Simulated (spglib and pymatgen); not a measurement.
A powder of Y4CdRu is cubic.

Simulated powder pattern, Cu Kα, λ = 1.54184 Å (kinematic, ideal powder, no thermal factors, no anomalous dispersion; the 18 strongest lines at most, above 1 %, up to 2θ = 90°):

| 2θ (°) | I/Imax (%) |
|---|---|
| 11.25 | 8.2 |
| 22.61 | 10 |
| 28.56 | 10 |
| 32.19 | 45 |
| 34.20 | 100 |
| 37.34 | 33 |
| 39.12 | 12 |
| 43.56 | 5.3 |
| 47.67 | 7.7 |
| 51.53 | 7.3 |
| 57.39 | 40 |
| 58.69 | 14 |
| 68.53 | 15 |
| 70.49 | 5.1 |
| 71.65 | 8.3 |
| 85.54 | 8.1 |
| 86.64 | 13 |
| 88.48 | 11 |

Q: Index the lines and give the lattice centring and cell parameters.

A: Centring F, a = b = c = 13.6235 Å, α = β = γ = 90.00°. Lines: 11.25° (111), 22.61° (222), 28.56° (331), 32.19° (422), 34.20° (511)+(333), 37.34° (440), 39.12° (531), 43.56° (533), 47.67° (711)+(551), 51.53° (731)+(553), 57.39° (660)+(822), 58.69° (555)+(751), 68.53° (933)+(755), 70.49° (10 2 0)+(862), 71.65° (951)+(773), 85.54° (884)+(12 0 0), 86.64° (11 5 1)+(777), 88.48° (10 6 4)+(12 2 2). The structure behind the pattern has space group F-43m (No. 216); the lines alone need not fix it.

Coordinates from mp-568156 of the Materials Project (computed, not measured). By spglib and pymatgen, symprec 0.01 Å.
